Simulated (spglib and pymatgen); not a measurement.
Space group I4/mcm (No. 140); a = b = 9.7106 Å, c = 15.1113 Å, α = β = γ = 90.00°

```json
[
 {"atom": "Cs", "site": "4a", "symmetry": "422", "x": "0.0000", "y": "0.0000", "z": "0.2500"},
 {"atom": "Cs", "site": "8h", "symmetry": "m.2m", "x": "0.1618", "y": "0.3382", "z": "0.0000"},
 {"atom": "Co", "site": "4b", "symmetry": "-42m", "x": "0.0000", "y": "0.5000", "z": "0.2500"},
 {"atom": "Br", "site": "16l", "symmetry": "..m", "x": "0.3592", "y": "0.1408", "z": "0.1567"},
 {"atom": "Br", "site": "4c", "symmetry": "4/m..", "x": "0.0000", "y": "0.0000", "z": "0.0000"}
]
```

**Question.** Decompose the zone-centre vibrations into irreducible representations and say which are IR or Raman active.

**Answer.** Point group 4/mmm, 18 atoms in the primitive cell, 54 modes. Γ = 3A1g + 3A2g + 2B1g + 4B2g + 6Eg + 2A1u + 6A2u + 3B1u + B2u + 9Eu. Acoustic: A2u + Eu. IR active: 5A2u + 8Eu. Raman active: 3A1g + 2B1g + 4B2g + 6Eg. Silent: 3A2g + 2A1u + 3B1u + B2u. (Labels as in phonopy's character tables, standard setting.)

**Question.** Can this crystal be polar, piezoelectric or chiral, and how many independent tensor components has it?

**Answer.** 
- Point group: 4/mmm
- Centre of inversion: yes
- Chiral (Sohncke) group: no
- Spontaneous polarisation: forbidden
- Dielectric tensor: 2 independent; non-zero ε11, ε22, ε33
- Piezoelectric tensor: all zero
- Elastic tensor: 6 independent; non-zero C11, C12, C13, C22, C23, C33, C44, C55, C66

(Cartesian frame: a along x, b in the xy plane; Voigt indices.)

Structure: Materials Project mp-29287, relaxed with DFT. By spglib and pymatgen, symprec 0.01 Å.
